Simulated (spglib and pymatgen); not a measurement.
MoI2: a form to analyse

Space group Cmce (No. 64); a = 16.5048 Å, b = 12.7812 Å, c = 12.7832 Å, α = 90.00°, β = 90.00°, γ = 90.00°

```tsv
atom	site	symmetry	x	y	z
Mo	8f	m..	0.0000	0.1317	0.0662
Mo	8f	m..	0.0000	0.4336	0.3684
Mo	8d	2..	0.1140	0.0000	0.0000
I	16g	1	0.3806	0.2919	0.0690
I	16g	1	0.1193	0.0693	0.2080
I	8f	m..	0.0000	0.3437	0.1560
I	8d	2..	0.2864	0.0000	0.0000
```

Question: Compute the powder pattern for Cu Kα radiation (λ = 1.54184 Å).

Answer: Simulated powder pattern, Cu Kα, λ = 1.54184 Å (kinematic, ideal powder, no thermal factors, no anomalous dispersion; the 30 strongest lines at most, above 1 %, up to 2θ = 90°):

| 2θ (°) | I/Imax (%) | hkl |
|---|---|---|
| 10.72 | 39 | (200) |
| 11.16 | 100 | (111) |
| 13.86 | 22 | (002)+(020) |
| 22.43 | 22 | (312)+(222) |
| 25.12 | 8.8 | (023) |
| 25.70 | 8.8 | (132)+(420) |
| 26.64 | 16 | (421) |
| 27.38 | 9.5 | (331)+(313) |
| 28.79 | 11 | (511) |
| 28.80 | 12 | (041) |
| 29.31 | 28 | (422)+(114) |
| 29.99 | 25 | (240)+(204) |
| 31.29 | 27 | (042)+(024) |
| 33.17 | 12 | (314)+(242) |
| 33.32 | 12 | (423) |
| 35.53 | 12 | (404)+(440) |
| 36.24 | 18 | (441)+(621) |
| 38.31 | 11 | (152)+(442) |
| 39.50 | 22 | (711)+(225) |
| 39.89 | 11 | (514)+(044) |
| 41.56 | 8.8 | (153)+(135) |
| 43.88 | 13 | (800)+(206) |
| 44.85 | 11 | (062)+(026) |
| 45.43 | 28 | (515)+(551) |
| 48.07 | 11 | (136)+(460) |
| 49.94 | 8.4 | (553)+(535) |
| 50.81 | 12 | (625)+(445) |
| 53.34 | 10 | (841)+(355) |
| 54.99 | 9.3 | (137)+(173) |
| 79.75 | 9.0 | (577)+(087) |

Coordinates from mp-1198690 of the Materials Project (computed, not measured). Worked out with spglib and pymatgen to 0.01 Å.
